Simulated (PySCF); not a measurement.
Gas-phase reaction: 2 CH₃C(CH₃)₂CH₃ ⇌ C₄H₁₀ (isobutane) + 2 C₃H₇ (n-propyl)

Energies from PySCF (xtb for GFN2), thermal terms from the rigid-rotor harmonic-oscillator model, ideal gas at 1 bar. 'Table' is the NASA 1993 thermochemical table (part measured, part estimated). † marks an energy on the PBE0/def2-TZVP geometry and frequencies; other levels use their own. MP2 freezes the core. Open shells (unrestricted): C₃H₇ (n-propyl) (multiplicity 2); the rest are closed-shell singlets. GFN2 has no spin-polarisation term. MP2 isn't extrapolated to the basis-set limit. The table's entry may be an old estimate for CH₃C(CH₃)₂CH₃, C₃H₇ (n-propyl) (not checked at source). Warning, point group unlike the PBE0 one: C₃H₇ (n-propyl) (GFN2-xTB).

```tsv
level	ΔH°(298 K), kJ
table	400.0
GFN2-xTB	?
HF/def2-TZVP†	241.7
MP2/def2-TZVPP†	?
PBE/def2-TZVP†	?
ωB97M-V/def2-TZVP†	400.1
```

Problem. Fill in the missing entries.

Solution. 
- GFN2-xTB, ΔH°(298 K), kJ: 511.1
- MP2/def2-TZVPP†, ΔH°(298 K), kJ: 428.7
- PBE/def2-TZVP†, ΔH°(298 K), kJ: 362.6
